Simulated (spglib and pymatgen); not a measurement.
Total pair distribution g(r) of the ideal crystal, all pairs weighted alike, broadened by a Gaussian of σ = 0.08 Å:

```
r (Å) | g(r)
      1.8 |  0.00
      1.9 |  0.01
      2.0 | ## 0.29
      2.1 | ################ 1.85
      2.2 | ############################## 3.54
      2.3 | #################### 2.42
      2.4 | #### 0.50
      2.5 |  0.03
      2.6 |  0.01
      2.7 | ## 0.19
      2.8 | ######### 1.09
      2.9 | ############### 1.83
      3.0 | ########## 1.15
      3.1 | ############ 1.43
      3.2 | ############### 1.76
      3.3 | ############### 1.82
      3.4 | ########### 1.33
      3.5 | ######## 0.91
      3.6 | ####### 0.86
      3.7 | ####### 0.80
      3.8 | ###### 0.70
      3.9 | ####### 0.81
      4.0 | ############ 1.36
      4.1 | ######### 1.06
      4.2 | ###### 0.76
      4.3 | ####### 0.84
      4.4 | ######## 0.92
      4.5 | ######## 0.91
      4.6 | ##### 0.62
      4.7 | #### 0.45
      4.8 | #### 0.53
      4.9 | ####### 0.78
      5.0 | ######### 1.10
      5.1 | ########### 1.28
      5.2 | ########## 1.23
      5.3 | ########## 1.20
      5.4 | ######### 1.08
      5.5 | ############ 1.41
      5.6 | ############## 1.66
      5.7 | ########### 1.30
      5.8 | ####### 0.79
      5.9 | ###### 0.66
      6.0 | ###### 0.73
```

Q: Pick the candidate that matches the pair distribution.
(A) Rb3ClO, Pnma (No. 62), a = 8.7137 Å, b = 4.3214 Å, c = 15.7208 Å, α = β = γ = 90.00°
(B) Rb2W2O7, P2₁/c (No. 14), a = 3.9383 Å, b = 14.2091 Å, c = 6.0885 Å, α = γ = 90.00°, β = 90.41°
(C) Rb2Pb4O7, P-1 (No. 2), a = 6.6944 Å, b = 7.3852 Å, c = 10.4718 Å, α = 101.82°, β = 99.19°, γ = 90.02°
(D) Rb(OsO3)2, Fd-3m, origin choice 1 (No. 227), a = b = c = 10.1520 Å, α = β = γ = 90.00°

A: C, Rb2Pb4O7, P-1 (No. 2), a = 6.6944 Å, b = 7.3852 Å, c = 10.4718 Å, α = 101.82°, β = 99.19°, γ = 90.02°

Other candidates: Rb3ClO, DFT-relaxed, Materials Project mp-755428; Rb2W2O7, DFT-relaxed, Materials Project mp-19144; Rb(OsO3)2, DFT-relaxed, Materials Project mp-5050.

The structure is the DFT-relaxed one (GGA, GGA+U or r2SCAN) of Materials Project entry mp-504811. By spglib and pymatgen, symprec 0.01 Å.
